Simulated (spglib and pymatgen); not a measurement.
Cs2Li2TiO4: a form to analyse

An unreduced description of a crystal follows.

```
Cs2Li2TiO4
1.0
   -2.53381    -0.89069    -9.02402
    6.13242     5.88266     0.00000
    5.78544     0.00000     0.00000
Cs Li O Ti
4 4 8 2
Cartesian
  1.15503   0.14958  -8.50216
  4.65990   2.83708  -8.23685
  3.66802  -0.32830  -5.81030
  4.68073   4.20564  -1.90470
  5.12511   2.36881  -4.52979
  7.75290   3.88020  -3.33050
  3.22363   1.50853  -3.18521
  0.59584  -0.00285  -4.38450
  7.66426   3.32313  -7.44274
  0.58357   1.30977  -5.73540
  0.68448   0.55422  -0.27225
  1.97386  -0.10552  -2.99300
  3.20351   2.66647  -4.78607
  5.14524   1.21087  -2.92893
  7.76518   2.56758  -1.97960
  6.37489   3.98287  -4.72200
  0.94796   1.06147  -1.97509
  7.40079   2.81587  -5.73991
```

**Question.** Determine the space group and list the independent atoms.

**Answer.** Triclinic, point group -1, Pearson symbol aP18; the primitive cell holds 18 atoms. Sites, in one of the equivalent choices of origin:

Space group P-1 (No. 2); a = 5.7854 Å, b = 5.8929 Å, c = 9.4152 Å, α = 83.67°, β = 74.39°, γ = 86.62°

```json
[
 {"atom": "Cs", "site": "2i", "symmetry": "1", "x": "0.5284", "y": "0.1474", "z": "0.2836"},
 {"atom": "Cs", "site": "2i", "symmetry": "1", "x": "0.2171", "y": "0.2738", "z": "0.9853"},
 {"atom": "Li", "site": "2i", "symmetry": "1", "x": "0.0737", "y": "0.8212", "z": "0.5584"},
 {"atom": "Li", "site": "2i", "symmetry": "1", "x": "0.3081", "y": "0.4156", "z": "0.5745"},
 {"atom": "Ti", "site": "2i", "symmetry": "1", "x": "0.1382", "y": "0.6807", "z": "0.2914"},
 {"atom": "O", "site": "2i", "symmetry": "1", "x": "0.0250", "y": "0.5754", "z": "0.7081"},
 {"atom": "O", "site": "2i", "symmetry": "1", "x": "0.0994", "y": "0.1380", "z": "0.5958"},
 {"atom": "O", "site": "2i", "symmetry": "1", "x": "0.2595", "y": "0.7955", "z": "0.1027"},
 {"atom": "O", "site": "2i", "symmetry": "1", "x": "0.3689", "y": "0.6393", "z": "0.3971"}
]
```

Structure: Materials Project mp-8294, relaxed with DFT. By spglib and pymatgen, symprec 0.01 Å.
